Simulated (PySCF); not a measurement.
Gas-phase reaction: H2SiO = SiH2 + O

Energies from PySCF, thermal terms from the rigid-rotor harmonic-oscillator model, ideal gas at 1 bar. † marks an energy on the PBE0/def2-TZVP geometry and frequencies; other levels use their own. MP2 freezes the core. 6-31G* has spherical d functions here. Open shells (unrestricted): O (multiplicity 3); the rest are closed-shell singlets. Spin-orbit splitting is ignored; it lowers the true energy and changes the entropy of O. H2SiO: computed as isolated molecules; such fragments, hydroxides, amides, oligomers or adducts are transient or little studied in the gas. MP2 isn't extrapolated to the basis-set limit.

ωB97X-V/def2-TZVP† gives ΔH°(298 K) = 609 kJ.

Question: What do MP2/def2-SVP†, HF/6-31G*, LDA/def2-TZVP† give?

Answer: MP2/def2-SVP†: 593 kJ; HF/6-31G*: 328 kJ; LDA/def2-TZVP†: 740 kJ. For scale, ΔH°(298 K) is 609 kJ at this level, 605 kJ at ωB97M-V/def2-TZVP†, and runs from 328 to 1122 kJ over the 20 levels computed.
